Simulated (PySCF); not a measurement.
3-hydroxypropanenitrile (C3H5NO), SMILES OCCC#N.

Geometry: PBE0-D3(BJ)/def2-SVP. Other conformers were not sampled.

Calculation: TDDFT-LC-ωPBE/def2-SVPD (PySCF).

Vertical excitations. The molecule is in vacuum.

```
state  energy (eV)  λ (nm)      f                                                                     main pairs
-----  -----------  ------  -----  -----------------------------------------------------------------------------
S1            7.71     161  0.001      HOMO−1→LUMO+3 26 %, HOMO→LUMO 18 %, HOMO−2→LUMO+3 12 %, HOMO−1→LUMO+4 6 %
S2            7.76     160  0.005                                                                 HOMO→LUMO 57 %
S3            8.16     152  0.006    HOMO−1→LUMO+4 24 %, HOMO−2→LUMO+3 23 %, HOMO→LUMO+3 11 %, HOMO−1→LUMO+5 6 %
S4            8.18     152  0.002    HOMO−2→LUMO+4 23 %, HOMO−1→LUMO+3 22 %, HOMO→LUMO+4 11 %, HOMO−2→LUMO+5 5 %
S5            9.27     134  0.003                           HOMO−1→LUMO 29 %, HOMO−3→LUMO 22 %, HOMO−2→LUMO 22 %
S6            9.29     133  0.017                                               HOMO→LUMO+1 55 %, HOMO→LUMO 10 %
S7            9.51     130  0.027                        HOMO−4→LUMO+3 41 %, HOMO−3→LUMO+3 14 %, HOMO→LUMO+3 9 %
S8            9.59     129  0.010      HOMO−1→LUMO+1 32 %, HOMO−1→LUMO 16 %, HOMO−4→LUMO+4 10 %, HOMO−3→LUMO 7 %
S9            9.61     129  0.027     HOMO−4→LUMO+4 20 %, HOMO→LUMO+2 19 %, HOMO−1→LUMO+1 9 %, HOMO−3→LUMO+4 9 %
S10           9.67     128  0.030                        HOMO→LUMO+2 41 %, HOMO−4→LUMO+3 10 %, HOMO−4→LUMO+4 9 %
T1            6.24     199      0  HOMO−1→LUMO+4 16 %, HOMO−2→LUMO+3 14 %, HOMO−2→LUMO+4 11 %, HOMO−3→LUMO+3 9 %
T2            6.85     181      0                        HOMO−1→LUMO+3 37 %, HOMO−2→LUMO+4 18 %, HOMO→LUMO+4 6 %
T3            6.86     181      0     HOMO−1→LUMO+4 28 %, HOMO−2→LUMO+3 23 %, HOMO→LUMO+3 8 %, HOMO−1→LUMO+5 6 %
T4            7.36     168      0                                               HOMO→LUMO 67 %, HOMO→LUMO+1 14 %
```
Triplets are in the Tamm–Dancoff approximation, which puts them higher than full response would, so one can lie above its singlet here.
